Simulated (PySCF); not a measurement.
C8H8, SMILES C=c1ccc(=C)cc1. Geometry: PBE-D3(BJ)/def2-SVP.

Calculation: PBE-D3(BJ)/def2-SVP in PySCF.

Harmonic wavenumbers (cm⁻¹): 109, 274, 314, 369, 386, 455, 478, 612, 625, 668, 742, 772, 808, 811, 814, 845, 861, 922, 954, 956, 974, 977, 1111, 1154, 1262, 1307, 1335, 1356, 1415, 1438, 1557, 1588, 1622, 1661, 3081, 3082, 3102, 3102, 3119, 3122, 3185, 3185. Rotational constants (GHz): 5.215, 1.595, 1.222; symmetry number 4.

Work out the zero-point energy and the ideal-gas rigid-rotor harmonic-oscillator thermochemistry at 298.15 K and 1 atm.

ZPE = ½ Σ hcν = ½ × 56509 cm⁻¹ = 80.78 kcal/mol. H − E(el) = 85.69 kcal/mol. Entropy in cal/(mol K): translation 39.84, rotation 25.09, vibration 13.24, total 78.17. G − E(el) = 62.38 kcal/mol. Cp = 29.92 cal/(mol K). Modes under 150 cm⁻¹ make the vibrational entropy uncertain.
